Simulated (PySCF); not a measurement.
Gas-phase reaction: 3 SiH₂ + 2 C₃H₄ (propyne) → vinylsilane + 2 H₃SiCCH

Method: PySCF energies plus ideal-gas RRHO corrections (1 bar). † marks an energy on the PBE0/def2-TZVP geometry and frequencies; other levels use their own. MP2 and CCSD(T) freeze the core. 6-31G* has spherical d functions here. All species are closed-shell singlets. B3LYP is the form with VWN-RPA correlation. MP2 isn't extrapolated to the basis-set limit; its ΔH°(298 K) is -614.5 kJ in def2-SVP and -653.1 kJ in def2-TZVPP. CCSD(T) isn't extrapolated to the basis-set limit; its ΔH°(298 K) is -563.7 kJ in def2-SVP and -603.7 kJ in def2-TZVPP. The harmonic model lacks anharmonicity and excited electronic states, which grow with temperature; levels with a mode under 35 cm⁻¹ are left out. Internal rotation in vinylsilane is treated as a harmonic vibration of one conformer, which makes the entropy rough.

ΔH° and ΔS° at 298 K: B3LYP/6-31G* -561 kJ, -296 J/K; CCSD(T)/def2-TZVPP† -604 kJ, -293 J/K; HF/6-31G* -554 kJ, -298 J/K; MP2/def2-SVP† -614 kJ, -293 J/K; PBE0/def2-QZVP† -610 kJ, -293 J/K; PBE0/def2-SVP† -590 kJ, -293 J/K.

### Question
With the heat capacities included, give log10 K (1 bar) at 600, 1000, 1200, 1400, 2000 K from B3LYP/6-31G*, CCSD(T)/def2-TZVPP†, HF/6-31G*, MP2/def2-SVP†, PBE0/def2-QZVP†, PBE0/def2-SVP†.

### Answer
```tsv
T (K)	B3LYP/6-31G*	CCSD(T)/def2-TZVPP†	HF/6-31G*	MP2/def2-SVP†	PBE0/def2-QZVP†	PBE0/def2-SVP†
600	33.5	37.3	32.8	38.3	37.9	36.2
1000	14.3	16.7	13.8	17.2	17.0	16.0
1200	9.5	11.6	9.1	12.1	11.9	11.0
1400	6.2	8.0	5.8	8.4	8.2	7.5
2000	0.4	1.7	0.1	2.0	1.9	1.4
```
